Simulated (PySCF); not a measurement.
Level of theory: B3LYP-D3(BJ)/def2-TZVP // BP86-D3(BJ)/def2-SVP in PySCF. Gas-phase values, no solvent. One relaxed conformer stands for a flexible species; it need not be the lowest. B3LYP has the VWN-RPA correlation part, as in Gaussian. 

Reference species: [Cd(F)(OCH3)] (neutral, multiplicity 1).

```json
{
 "mean_distance_from_the_central_atom_to_its_bonded_neighbours": "1.957 Å",
 "charge on the central atom (Mulliken)": "0.96 e",
 "coordination_number": "2"
}
```

Changed species: [Cd(F)2] (Y = F; the reference has Y = OCH3).

Q: Predict the effect on the mean distance from the central atom to its bonded neighbours, charge on the central atom (Mulliken) and coordination number.

A: the mean distance from the central atom to its bonded neighbours decreases by 0.028 Å, to 1.929 Å; the charge on the central atom (Mulliken) goes up by 0.13 e, to 1.09 e; the coordination number hardly moves.
